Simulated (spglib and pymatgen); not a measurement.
Pb3SO6 structure problem

```cif
data_O24Pb12S4
_chemical_formula_sum 'Pb12 S4 O24'
_space_group_name_H-M_alt 'Cmcm'
_space_group_IT_number 63
_space_group_name_Hall '-C 2c 2'
_cell_length_a 10.39005
_cell_length_b 12.37428
_cell_length_c 6.03183
_cell_angle_alpha 90.000
_cell_angle_beta 90.000
_cell_angle_gamma 90.000
loop_
_space_group_symop_operation_xyz
  'x, y, z'
  '-x, -y, -z'
  '-x, -y, z+1/2'
  'x, y, -z+1/2'
  'x, -y, -z'
  '-x, y, z'
  '-x, y, -z+1/2'
  'x, -y, z+1/2'
  'x+1/2, y+1/2, z'
  '-x+1/2, -y+1/2, -z'
  '-x+1/2, -y+1/2, z+1/2'
  'x+1/2, y+1/2, -z+1/2'
  'x+1/2, -y+1/2, -z'
  '-x+1/2, y+1/2, z'
  '-x+1/2, y+1/2, -z+1/2'
  'x+1/2, -y+1/2, z+1/2'
loop_
_atom_site_label
_atom_site_type_symbol
_atom_site_symmetry_multiplicity
_atom_site_Wyckoff_symbol
_atom_site_fract_x
_atom_site_fract_y
_atom_site_fract_z
_atom_site_occupancy
Pb1 Pb 4 c 0.00000 0.10092 0.25000 1
Pb2 Pb 8 g 0.23265 0.41043 0.25000 1
S1 S 4 c 0.00000 0.65140 0.25000 1
O1 O 8 g 0.38106 0.08106 0.25000 1
O2 O 8 e 0.14340 0.00000 0.00000 1
O3 O 8 f 0.00000 0.71845 0.04688 1
```

Task: List the strongest reflections for Cu Kα radiation (λ = 1.54184 Å).

Result: Simulated powder pattern, Cu Kα, λ = 1.54184 Å (kinematic, ideal powder, no thermal factors, no anomalous dispersion; the 30 strongest lines at most, above 1 %, up to 2θ = 90°):

```tsv
2θ (°)	d (Å)	I/Imax (%)	hkl
11.12	7.957	9.5	(110)
14.32	6.187	18	(020)
18.46	4.807	5.6	(111)
22.35	3.979	5.9	(220)
26.73	3.335	7.9	(310)
26.84	3.321	100	(221)
27.57	3.236	12	(131)
28.86	3.094	9.8	(040)
29.62	3.016	21	(002)
33.04	2.711	4.7	(022)
34.53	2.598	12	(400)
36.96	2.432	20	(241)
40.32	2.237	9.4	(312)
41.83	2.160	12	(042)
43.90	2.062	5.8	(060)
45.02	2.014	5.8	(350)
45.60	1.989	6.1	(440)
46.12	1.968	11	(402)
50.89	1.794	17	(223)
51.52	1.774	8.9	(531)
53.85	1.702	7.3	(062)
55.32	1.661	6.6	(442)
57.02	1.615	4.7	(460)
57.32	1.607	9.6	(621)
57.47	1.604	6.5	(243)
64.76	1.440	8.0	(281)+(063)
65.56	1.424	4.8	(462)
73.83	1.284	4.5	(623)
80.50	1.193	4.1	(283)
83.79	1.154	4.5	(225)
```

Structure: Materials Project mp-22577, relaxed with DFT. Worked out with spglib and pymatgen to 0.01 Å.
